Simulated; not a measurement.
**Bands, cutoff and cost in G0W0 for WSi2N4/WSi2N4 (MoSi2N4 type bilayer)**

How do accuracy and time trade against each other in G0W0 on WSi2N4/WSi2N4 (MoSi2N4 type bilayer)?

Program: an electronic-structure code. Level of theory: G0W0 on PBEsol, plane waves, PAW; PAW set soft_1. Results are calculated unless marked as measured.

### 1. Set-up

The cell holds 14 atoms: 2 W, 8 N and 4 Si. Cell: a = 2.883 Å, b = 2.883 Å, c = 56.900 Å, α = 90.0°, β = 90.0°, γ = 120.0°. It derives from N4Si2W1. Regions: layer 1 (WSi2N4), 7 atoms (1 W, 4 N and 2 Si); layer 2 (WSi2N4), 7 atoms (1 W, 4 N and 2 Si). Vacuum lies along c.

Structure file:

```xyz
14
Lattice="2.8826 0.0000 0.0000 -1.4413 2.4964 0.0000 0.0000 0.0000 56.9000" Properties=species:S:1:pos:R:3
W     0.0000    0.0000   23.5179
N     0.0000    1.6643   24.7595
N     0.0000    1.6643   22.2751
Si    0.0000    1.6643   26.4929
Si    0.0000    1.6643   20.5401
N     1.4413    0.8321   26.9967
N     1.4413    0.8321   20.0321
W     1.4413    0.8321   33.3821
N     0.0000    1.6643   34.6249
N     0.0000    1.6643   32.1405
Si    0.0000    1.6643   36.3599
Si    0.0000    1.6643   30.4071
N     0.0000    0.0000   36.8679
N     0.0000    0.0000   29.9033
```

The structure was relaxed with PBEsol-D3(BJ). The runs that relaxed it are not among those shown. Spin-orbit coupling is left out unless a step names it. The Coulomb interaction is cut off across the vacuum.

### 2. 244 empty bands, screening to 41 eV

Now the one-shot GW correction: screening in the RPA, then the self-energy of the levels asked for. This step takes PAW set soft_1 files.

File input.yaml:

```yaml
crystal:
  lattice:
    - [2.8825925047, 0.0, 0.0]
    - [-1.4412962523, 2.4963983378, 0.0]
    - [0.0, 0.0, 56.9]
  atoms:
    - { symbol: W, position: [0.0, 0.0, 0.4133203399] }
    - { symbol: "N", position: [0.3333333333, 0.6666666667, 0.4351404233] }
    - { symbol: "N", position: [0.3333333333, 0.6666666667, 0.3914787522] }
    - { symbol: Si, position: [0.3333333333, 0.6666666667, 0.4656037339] }
    - { symbol: Si, position: [0.3333333333, 0.6666666667, 0.3609861213] }
    - { symbol: "N", position: [0.6666666667, 0.3333333333, 0.4744589381] }
    - { symbol: "N", position: [0.6666666667, 0.3333333333, 0.352058323] }
    - { symbol: W, position: [0.6666666667, 0.3333333333, 0.5866796601] }
    - { symbol: "N", position: [0.3333333333, 0.6666666667, 0.6085212478] }
    - { symbol: "N", position: [0.3333333333, 0.6666666667, 0.5648595767] }
    - { symbol: Si, position: [0.3333333333, 0.6666666667, 0.6390138787] }
    - { symbol: Si, position: [0.3333333333, 0.6666666667, 0.5343962661] }
    - { symbol: "N", position: [0.0, 0.0, 0.647941677] }
    - { symbol: "N", position: [0.0, 0.0, 0.5255410619] }
  periodic: [true, true, false]
kpoints:
  mp_grid: { grid: [9, 9, 1] }
hamiltonian:
  xc: pbesol
  pseudopotentials: { kind: paw, paw: { folder: soft_1 }, xc_functional: pbe }
scf:
  occupations: { method: fixed }
gw:
  n_empty_bands: 244
  ecut_chi: 41
  qp_bands: [v4, c4]
  qp_kpoints: band_edges
  screening: { model: contour_deformation }
```

Run with:

```sh
$ dft run input.yaml --threads 3 --pin off --max-ram 92160MiB --backend cuda --events-out ev --progress --plain --runs-dir out --devices 1 --max-vram 13GiB
```

Numbers of over 12 decimals in the logs are rounded to 6 here.

Log:

```text
GPUs: using 1 of 1 available (devices: 1).
Engine: dft, x86_64-unknown-linux-gnu
Pseudopotentials: kind: paw
Pseudopotential: W, paw, valence charge 14, recommended cutoff 420 eV (normal), soft_1/W.paw
Pseudopotential: N, paw, valence charge 5, recommended cutoff 420 eV (normal), soft_1/N.paw
Pseudopotential: Si, paw, valence charge 4, recommended cutoff 420 eV (normal), soft_1/Si.paw
Functional definition: PBEsol
  exchange = pbesol_x
  correlation = pbesol_c
device memory: the entry about to start is reckoned to put 4.5 GiB on a device that reports 53.5 GiB free (of which the cap on the GPU budget leaves the run 13.0 GiB)
GPU FFT provider: cuFFT
GPU libraries: cuBLAS 13.8.2, cuFFT 12.4.0, cuSOLVER 12.3.4
Crystal: 14 atoms, lattice volume = 409.458 Å³
Basis set: ecut = 420 eV, 7991 PW (Γ)
Bands: 56, of which v1, the nominal top of the filled ones, is band 42 counted from 1 (41 counted from 0)
Symmetry: 12 space group operations
Space group: P-3m1 (ITA 164), of the structure as read, at distance tolerance 7.4e-5 Å
k-points: 12 of 81
Non-local potential: W, projectors of the file, l = 0: 3, l = 1: 2, l = 2: 2, l = 3: 1
Non-local potential: N, projectors of the file, l = 0: 2, l = 1: 2, l = 2: 1
Non-local potential: Si, projectors of the file, l = 0: 2, l = 1: 2, l = 2: 1
PAW form: soft (Blöchl's): semilocal exchange-correlation on the pseudo side does not see the compensation charge
PAW frozen core: W, regenerated for the run's functional, and the local potential with it (the file was generated under x = pbe(κ = 0.804, μ = 0.219515), c = pbe(β = 0.066725))
PAW frozen core: N, regenerated for the run's functional, and the local potential with it (the file was generated under x = pbe(κ = 0.804, μ = 0.219515), c = pbe(β = 0.066725))
PAW frozen core: Si, regenerated for the run's functional, and the local potential with it (the file was generated under x = pbe(κ = 0.804, μ = 0.219515), c = pbe(β = 0.066725))
PAW one-centre angular grid: W, 590 points (default); XC on 64 Gauss nodes
PAW one-centre angular grid: N, 110 points (default); XC on 64 Gauss nodes
PAW one-centre angular grid: Si, 110 points (default); XC on 64 Gauss nodes
Initial density: superposition of atomic densities (neutral atoms: chi_scale 0, normalization atom)
Initial wavefunctions: pseudopotential atomic-orbital guess
GPU buffer pool allocated for 153600 grid points (all kernels)
GPU transforms: local potential and band sums: pruned to the plane-wave sphere, on 20×20×384
Functional: x = pbesol(κ = 0.804, μ = 0.123457), c = pbesol(β = 0.046)
SCF iter   1: F=—  HF=-26058.039480 eV  |F-HF|=—  |Δ(HF+E_count)|=         —  Δρ=1.03e-1  dr2=4.72e1  ethr=3.10e-3  ⟨swp⟩=7.6  Hψ=3997  notcnv=0  defer=136
preconditioner: auto → Resta (q_TF=auto, 2.095 Å⁻¹)  ε∞=2.2  [insulator: Δε(μ)=2.377 eV  Ē_g=13.846 eV  n_scr=36 (ndim 8)  ℏωp=15.1 eV  f_vac=0.641  ε∞_Penn≈2.2  vacuum switching on, ρ_ref=1.4e-2 e/Å³]
SCF iter   2: F=—  HF=-26045.629053 eV  |F-HF|=—  |Δ(HF+E_count)|=    1.24e1  Δρ=4.27e-2  dr2=7.89e0  ethr=3.10e-3  ⟨swp⟩=5.9  Hψ=2717  notcnv=0  defer=127
SCF iter   3: F=—  HF=-26044.304489 eV  |F-HF|=—  |Δ(HF+E_count)|=    1.32e0  Δρ=1.82e-2  dr2=9.94e-1  ethr=3.10e-3  ⟨swp⟩=4.5  Hψ=1549  notcnv=0  defer=137
SCF iter   4: F=—  HF=-26044.122639 eV  |F-HF|=—  |Δ(HF+E_count)|=   1.82e-1  Δρ=7.82e-3  dr2=1.52e-1  ethr=1.18e-3  ⟨swp⟩=3.2  Hψ=1132  notcnv=0  defer=135
SCF iter   5: F=—  HF=-26044.111689 eV  |F-HF|=—  |Δ(HF+E_count)|=   1.10e-2  Δρ=1.14e-3  dr2=1.34e-2  ethr=1.80e-4  ⟨swp⟩=3.0  Hψ=1226  notcnv=0  defer=140
SCF iter   6: F=—  HF=-26044.110762 eV  |F-HF|=—  |Δ(HF+E_count)|=   9.26e-4  Δρ=6.55e-4  dr2=4.39e-3  ethr=1.59e-5  ⟨swp⟩=5.1  Hψ=1405  notcnv=0  defer=144
SCF iter   7: F=—  HF=-26044.110505 eV  |F-HF|=—  |Δ(HF+E_count)|=   2.57e-4  Δρ=2.84e-4  dr2=7.33e-4  ethr=5.22e-6  ⟨swp⟩=3.8  Hψ=1226  notcnv=0  defer=144
SCF iter   8: F=—  HF=-26044.110575 eV  |F-HF|=—  |Δ(HF+E_count)|=   6.91e-5  Δρ=1.41e-4  dr2=1.42e-4  ethr=8.73e-7  ⟨swp⟩=3.3  Hψ=1351  notcnv=0  defer=143
SCF iter   9: F=—  HF=-26044.110569 eV  |F-HF|=—  |Δ(HF+E_count)|=   5.61e-6  Δρ=3.86e-5  dr2=5.54e-6  ethr=1.69e-7  ⟨swp⟩=3.5  Hψ=1304  notcnv=0  defer=142
SCF iter  10: F=—  HF=-26044.110573 eV  |F-HF|=—  |Δ(HF+E_count)|=   4.14e-6  Δρ=7.30e-6  dr2=3.11e-7  ethr=6.60e-9  ⟨swp⟩=3.7  Hψ=1555  notcnv=0  defer=141
SCF iter  11: F=-26044.110573 eV  HF=-26044.110573 eV  |F-HF|=9.87e-9  |Δ(HF+E_count)|=   2.04e-7  Δρ=2.93e-6  dr2=3.08e-8  ethr=1.19e-10  ⟨swp⟩=26.8  Hψ=5557  notcnv=0
SCF 1 converged in 11 iterations: F = -26044.110573 eV  dr2 = 3.08e-8
  greatest PAW one-centre occupation: 0.999 electrons in one spin orbital (limit 2), on the W atom at site 7 (counted from 0), in its partial waves of l = 0
device memory: the entry about to start is reckoned to put 5.5 GiB (of the 5.7 GiB reckoned in all, the device holds 0.1 GiB already) on a device that reports 48.1 GiB free (of which the cap on the GPU budget leaves the run 12.9 GiB)
NSCF: frozen V_eff on 12 k-points
the band table was solved once the SCF had ended and its energy, with any forces and stress, was formed, with the checks that follow a solve (4226 applications of the Hamiltonian). They found nothing against the state; the energy, forces and stress were not computed again (output.eigenvalues in the input reference)
device memory: the entry about to start is reckoned to put 5.2 GiB on a device that reports 41.5 GiB free (of which the cap on the GPU budget leaves the run 13.0 GiB)
NSCF: frozen V_eff on 12 k-points
G₀W₀ screening: q 1/12
[... further progress lines ...]
device memory: the entry about to start is reckoned to put 1.4 GiB on a device that reports 57.2 GiB free (of which the cap on the GPU budget leaves the run 13.0 GiB)
NSCF: frozen V_eff on 1 k-points
SCF converged after 11 iterations
Free energy (F): -26044.110573 eV
Harris-Foulkes:  -26044.110573 eV  (|F-HF|=9.87e-9)
Internal energy: -26044.110573 eV  (E = F + TS)
E sigma→0 (E₀):  -26044.110573 eV
Fermi energy:    -5.118142 eV
--- Per-component energies (eV) ---
  E_band       = -1730.941349
  E_kinetic    = 2076.885971
  E_local      = -711815.007487  (includes V_loc(G=0)·N_el)
  E_nonlocal   = 320.533183
  E_hartree    = 354727.459180
  E_xc         = -1237.822212
  E_vxc        = -1267.975134  (∫ρ·V_xc dr)
  E_paw        = -19881.962531  (= ΣΔE_a)
  E_vpaw       = -500.259376  (= ΣTr[D̂ρ^β])
  E_aug_tail   = 0.007183  (compensation charges beyond the density's cutoff)
  E_ewald      = 349765.001390
  E_core_change = 0.794749  (= ΣΔE_core)
  E_smearing   = -0.000000  (= −TS)
  E_closure    = -0.000000  (closes the sum)
  Σ components = -26044.110573   (vs F -26044.110573, Δ=0.00e0)
--- Band table (eV; the first three rows and the last of 12) ---
  k-point 0: bands = [... 38 lower, -8.0537, -7.5518, -5.2150, -5.1181, -2.2191, -2.2191, -2.2182, -2.2182, ... 10 higher]
  k-point 1: bands = [... 38 lower, -7.7861, -7.4906, -5.4901, -5.4520, -2.4552, -2.3646, -2.2161, -2.2151, ... 10 higher]
  k-point 2: bands = [... 38 lower, -7.9226, -7.5751, -6.3028, -6.2863, -2.2792, -2.2072, -2.1173, -2.1161, ... 10 higher]
  k-point 11: bands = [... 38 lower, -7.7709, -7.7709, -5.5305, -5.5305, -3.0888, -3.0888, -0.5250, -0.3328, ... 10 higher]
  ° read free of the cell's end (the report's vacuum.weakly_bound_levels)
--- G₀W₀: contour deformation, 6 samples at zero and on the imaginary axis and 2 off it, 81 q-points, 244 empty bands' worth ---
  eigenvalues of the whole cell's RPA ε∞ on this k-mesh (on a slab, of 1 + 4πα/V) = 1.2674, 3.5393, 3.5393; static W/v taken at q = 0 is 0.413913
  bands read: the sum over 286 bands ends inside a degenerate multiplet in 2 slots, whose members it reads at an even weight; the widest, k=0: bands 286 to 287 (counted from 1) at 1/2 each
  gw.qp_kpoints: band_edges: 9 of 12 stored k-points solved, in 1 pass; an edge of the gap read off the rows below is read off those points alone
    valence top: of the k-points left out ik 7 came nearest to being solved in a further pass, in band 42 (counted from 1, as in the quasiparticle table): it holds the edge there only if its correction is more favourable than any solved in that band by at least 1.318 eV; those differ by 0.260 eV
    conduction bottom: of the k-points left out ik 6 came nearest to being solved in a further pass, in band 43 (counted from 1, as in the quasiparticle table): it holds the edge there only if its correction is more favourable than any solved in that band by at least 0.928 eV; those differ by 0.276 eV
    ik  band        ε_KS         Σx   Σc(E_QP)       V_xc       Z   E_QP_lin       E_QP  E_QP is
     0    39     -8.0537   -22.2777     3.3887   -19.1085  0.7708    -7.8349    -7.8342  root
     0    40     -7.5518   -21.6171     3.7707   -17.7102  0.7795    -7.6882    -7.6879  root
     0    41     -5.2150   -20.6186     1.3755   -19.6018  0.7889    -4.8575    -4.8563  root
     0    42     -5.1181   -20.7904     1.4441   -19.7200  0.7892    -4.7457    -4.7444  root
     0    43     -2.2191   -15.1960    -3.4381   -19.9915  0.7830    -0.8284    -0.8617  root
     0    44     -2.2191   -15.1960    -3.4381   -19.9915  0.7830    -0.8284    -0.8617  root
     0    45     -2.2182   -15.1972    -3.4396   -19.9944  0.7830    -0.8271    -0.8605  root
     0    46     -2.2182   -15.1972    -3.4396   -19.9944  0.7830    -0.8271    -0.8605  root
     1    39     -7.7861   -21.8685     3.7465   -18.1018  0.7771    -7.8064    -7.8064  root
     1    40     -7.4906   -21.8487     3.7920   -17.9711  0.7798    -7.5762    -7.5761  root
     1    41     -5.4901   -20.7669     1.6236   -19.4808  0.7863    -5.1538    -5.1526  root
     1    42     -5.4520   -20.8035     1.6457   -19.4987  0.7867    -5.1123    -5.1111  root
     1    43     -2.4552   -14.1210    -3.5159   -18.8992  0.7921    -1.1672    -1.1929  root
     1    44     -2.3646   -14.3800    -3.4824   -19.1540  0.7899    -1.0449    -1.0730  root
     1    45     -2.2161   -15.3144    -3.4797   -20.1468  0.7833    -0.8304    -0.8635  root
     1    46     -2.2151   -15.3173    -3.4801   -20.1502  0.7833    -0.8292    -0.8623  root
     2    39     -7.9226   -21.5064     3.8026   -17.5621  0.7751    -8.0646    -8.0643  root
     2    40     -7.5751   -21.7378     3.7880   -17.8218  0.7781    -7.7033    -7.7030  root
     2    41     -6.3028   -20.3705     1.8780   -18.7491  0.7806    -6.0470    -6.0461  root
     2    42     -6.2863   -20.4014     1.8930   -18.7651  0.7809    -6.0305    -6.0296  root
     2    43     -2.2792   -14.2081    -3.5898   -19.0595  0.7909    -0.9905    -1.0176  root
     2    44     -2.2072   -14.3439    -3.5699   -19.1984  0.7894    -0.8935    -0.9226  root
     2    45     -2.1173   -15.6418    -3.6620   -20.6499  0.7835    -0.7376    -0.7712  root
     2    46     -2.1161   -15.6453    -3.6619   -20.6537  0.7834    -0.7360    -0.7696  root
[...]
11    39     -7.7709   -21.1727     3.6723   -17.1780  0.7756    -8.0949    -8.0933  root
    11    40     -7.7709   -21.1727     3.6723   -17.1780  0.7756    -8.0949    -8.0933  root
    11    41     -5.5305   -20.7333     1.4754   -19.6758  0.7896    -5.1141    -5.1125  root
    11    42     -5.5305   -20.7333     1.4754   -19.6758  0.7896    -5.1141    -5.1125  root
    11    43     -3.0888   -16.7209    -2.9502   -20.9096  0.7907    -1.8288    -1.8502  root
    11    44     -3.0888   -16.7209    -2.9502   -20.9096  0.7907    -1.8288    -1.8502  root
    11    45     -0.5250   -13.4986    -4.5775   -19.3261  0.7771     0.7660     0.7251  root
    11    46     -0.3328   -15.4149    -4.6883   -21.4194  0.7637     1.0377     0.9833  root
```

Wall time 93 s (1 × NVIDIA H100 80GB HBM3 (shared by 6 runs) with 3 threads of AMD EPYC 7R13 (Zen 3), shared host); peak memory 1.9 GiB.

In the SCF lines HF is the Harris–Foulkes energy and dr2 the Hartree energy of the density residual, in eV; the loop may stop once dr2 is under the threshold and the program's other checks hold. Hψ counts applications of the Hamiltonian.

Numbers from this step:

- bands summed: 286
- plane waves in the screening matrix: 293
- q-points in the mesh: 81
- G0W0 gap on the mesh: 2.708 eV
- k of the valence top: 0, 0, 0
- k of the conduction bottom: 0, 0.4444, 0
- starting gap on the mesh: 2.000 eV
- Z at the valence top: 0.7892
- Z at the conduction bottom: 0.8183
- least direct G0W0 gap on the computed points: 3.262 eV

The gap on the mesh goes from 2.00 eV to 2.71 eV, a correction of +0.71 eV. Between the two edge states, bare exchange in place of the xc potential would open the gap by 6.09 eV, and correlation takes back 5.38 eV.

### 3. 603 empty bands, screening to 75 eV

Bands and screening cutoff are moved together, since each hides the error of the other.

input.yaml: that of step 2 with these lines changed.

```diff
@@ -28,5 +28,6 @@
   occupations: { method: fixed }
+  convergence: { dr2_threshold: 1.0e-10 }
 gw:
-  n_empty_bands: 244
-  ecut_chi: 41
+  n_empty_bands: 603
+  ecut_chi: 75.0
   qp_bands: [v4, c4]
```

Log:

```text
GPUs: using 1 of 1 available (devices: 1).
[...]
GPU FFT provider: cuFFT
GPU libraries: cuBLAS 13.8.2, cuFFT 12.4.0, cuSOLVER 12.3.4
Crystal: 14 atoms, lattice volume = 409.458 Å³
Basis set: ecut = 420 eV, 7991 PW (Γ)
Bands: 56, of which v1, the nominal top of the filled ones, is band 42 counted from 1 (41 counted from 0)
[... 1 set-up line left out ...]
[...]
k-points: 12 of 81
[...]
GPU buffer pool allocated for 153600 grid points (all kernels)
[...]
SCF iter   1: F=—  HF=-26058.039480 eV  |F-HF|=—  |Δ(HF+E_count)|=         —  Δρ=1.03e-1  dr2=4.72e1  ethr=3.10e-3  ⟨swp⟩=7.6  Hψ=3997  notcnv=0  defer=136
[...]
SCF iter  14: F=-26044.110573 eV  HF=-26044.110573 eV  |F-HF|=1.06e-10  |Δ(HF+E_count)|=  2.62e-10  Δρ=1.45e-7  dr2=8.41e-11  ethr=1.00e-12  ⟨swp⟩=27.9  Hψ=5864  notcnv=0
SCF 1 converged in 14 iterations: F = -26044.110573 eV  dr2 = 8.41e-11
[...]
NSCF: frozen V_eff on 12 k-points
[...]
G₀W₀ screening: q 1/12
[... further progress lines ...]
[...]
SCF converged after 14 iterations
Free energy (F): -26044.110573 eV
[...]
Internal energy: -26044.110573 eV  (E = F + TS)
E sigma→0 (E₀):  -26044.110573 eV
Fermi energy:    -5.117776 eV
[...]
--- Band table (eV; the first three rows and the last of 12) ---
  k-point 0: bands = [... 38 lower, -8.0533, -7.5515, -5.2147, -5.1178, -2.2188, -2.2188, -2.2178, -2.2178, ... 10 higher]
  k-point 1: bands = [... 38 lower, -7.7858, -7.4903, -5.4898, -5.4516, -2.4549, -2.3643, -2.2158, -2.2148, ... 10 higher]
  k-point 2: bands = [... 38 lower, -7.9222, -7.5748, -6.3024, -6.2859, -2.2789, -2.2068, -2.1170, -2.1157, ... 10 higher]
  k-point 11: bands = [... 38 lower, -7.7706, -7.7706, -5.5302, -5.5302, -3.0884, -3.0884, -0.5246, -0.3325, ... 10 higher]
  ° read free of the cell's end (the report's vacuum.weakly_bound_levels)
[...]
0    39     -8.0533   -22.2777     3.0807   -19.1085  0.7633    -8.1419    -8.1417  root
     0    40     -7.5515   -21.6171     3.5118   -17.7102  0.7717    -7.9488    -7.9466  root
     0    41     -5.2147   -20.6186     1.0509   -19.6018  0.7814    -5.1805    -5.1805  root
     0    42     -5.1178   -20.7904     1.1131   -19.7200  0.7816    -5.0751    -5.0750  root
     0    43     -2.2188   -15.1960    -3.7961   -19.9915  0.7750    -1.2034    -1.2194  root
     0    44     -2.2188   -15.1960    -3.7961   -19.9915  0.7750    -1.2034    -1.2194  root
     0    45     -2.2178   -15.1972    -3.7976   -19.9944  0.7750    -1.2023    -1.2183  root
     0    46     -2.2178   -15.1972    -3.7976   -19.9944  0.7750    -1.2023    -1.2183  root
[...]
11    43     -3.0884   -16.7209    -3.3233   -20.9096  0.7833    -2.2137    -2.2230  root
    11    44     -3.0884   -16.7209    -3.3233   -20.9096  0.7833    -2.2137    -2.2230  root
    11    45     -0.5246   -13.4988    -4.8853   -19.3263  0.7714     0.4392     0.4177  root
    11    46     -0.3325   -15.4149    -5.0203   -21.4194  0.7575     0.6804     0.6517  root
```

Wall time 1.8 min (1 × NVIDIA H100 80GB HBM3 (shared by 6 runs) with 3 threads); peak memory 3.1 GiB; 3.3 min of CPU time.

This step gave:

* bands summed: 645
* plane waves in the screening matrix: 573
* q-points in the mesh: 81
* G0W0 gap on the mesh: 2.811 eV
* k of the valence top: 0, 0, 0
* k of the conduction bottom: 0, 0.4444, 0
* starting gap on the mesh: 2.000 eV
* Z at the valence top: 0.7816
* Z at the conduction bottom: 0.8141
* least direct G0W0 gap on the computed points: 3.246 eV

Against the run with 9×9×1 mesh, 244 empty bands, screening to 41 eV, PAW set soft_1 files, the gap moves by +0.10 eV.

### 4. Convergence and cost

Times are wall times on 1 × NVIDIA H100 80GB HBM3 (shared by 6 runs) with 3 threads of AMD EPYC 7R13 (Zen 3), shared host, good to a factor of about two.

```tsv
mesh	files	frequency	bands summed	cutoff (eV)	start (eV)	G0W0 (eV)	time	host memory (GiB)
9×9×1	PAW set soft_1	contour deformation	286	41	2.000	2.708	93 s	1.9
9×9×1	PAW set soft_1	contour deformation	645	75	2.000	2.811	1.8 min	3.1
```

How the two edges are built up, in eV (the quasiparticle level is the starting level plus Σx plus Σc less Vxc):

```tsv
run	edge	start	Σx	Σc	Vxc	Z	QP
286 bands	valence top	-5.12	-20.79	1.44	-19.72	0.79	-4.74
286 bands	conduction bottom	-3.12	-8.18	-3.94	-13.21	0.82	-2.04
645 bands	valence top	-5.12	-20.79	1.11	-19.72	0.78	-5.08
645 bands	conduction bottom	-3.12	-8.18	-4.17	-13.21	0.81	-2.26
```

### 5. Summary of results

```
286 bands, 41 eV                    : 2.708 eV
645 bands, 75 eV                    : 2.811 eV
estimated limit in bands and cutoff : 2.89 eV
mesh and start                      : 9×9×1, PBEsol
```

**Reading.** A line in one over the bands through the two rungs gives 2.89 eV, +0.08 eV from the top rung; with two points alone it is an unchecked estimate. The rungs stand 0.19 eV (286 bands) and 0.08 eV (645 bands) from it. From 286 to 645 bands the gap moves by +0.10 eV. Σc changes by −0.33 eV at the valence top and −0.23 eV at the conduction bottom, so the levels themselves move more than the gap between them. The 9×9×1 mesh misses a band edge: over a band path and the mesh of a run apart the PBEsol gap is 1.88 eV, so the G0W0 gap over the zone may lie about 0.12 eV below its value on the mesh. The mesh in the plane is coarse for a sheet; gap and any exciton binding can still move on denser ones. The many-body steps are scalar-relativistic: spin-orbit coupling is not in them.

[Paths, hosts, dates, memory and timing lines, banners, echoed tables and standing remarks are left out of the program output.]

[Logs are printed without paths, hosts, clocks, repeated set-up lines and the standing remarks that a program may print on its own settings, such as how far it seeks lower states.]

[Runs of the session that timed out or met a known fault of the program may be left out.]

[Cells called generated may have been cut or substituted from an entry of the Crystallography Open Database or the Materials Project.]

[Hosts, paths, dates, database ids (printed as entryN), source tags and the programs' standing remarks are cut or masked in the printed files.]
